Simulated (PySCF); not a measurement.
Gas-phase reaction: 3 C4H10 (isobutane) → 3 C2H6 + 2 C3H6 (propylene)

Energies from PySCF (xtb for GFN2), thermal terms from the rigid-rotor harmonic-oscillator model, ideal gas at 1 bar. 'Table' is the NASA 1993 thermochemical table (part measured, part estimated). † marks an energy on the PBE0/def2-TZVP geometry and frequencies; other levels use their own. All species are closed-shell singlets. B3LYP is the form with VWN-RPA correlation.

GFN2-xTB gives ΔH°(298 K) = 262.1 kJ.

Task: What does B3LYP/def2-TZVP† give, and where does the table lie?

Result: B3LYP/def2-TZVP†: 127.5 kJ. Table: 192.8 kJ.
